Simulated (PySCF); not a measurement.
H₆O₃SiSn, SMILES [OH][Sn]([SiH3])([OH])[OH].

Geometry optimised at PBE0-D3(BJ)/def2-SVP. The structure was generated by enumeration; whether it is a known compound was not checked. The def2 effective core potentials stand for the cores of Sn; spin–orbit coupling is left out. Other conformers were not sampled.

The numbers are results of PBE/def2-TZVP (PySCF), not measurements.

Computed frontier levels, gap, dipole moment and polarisability:
```json
{
  "highest_occupied_level": "-6.68 eV",
  "lowest_empty_level": "-2.00 eV",
  "orbital_gap": "4.68 eV",
  "dipole_moment": "0.76 D",
  "quadrupole, principal values (traceless, Buckingham form, about the centre of nuclear charge)": "-5.43, -5.43, 10.85 D·Å",
  "mean_static_polarisability": "82.6 bohr³ (12.24 Å³)",
  "polarisability_principal_values": "73.7, 73.7, 100.3 bohr³"
}
```
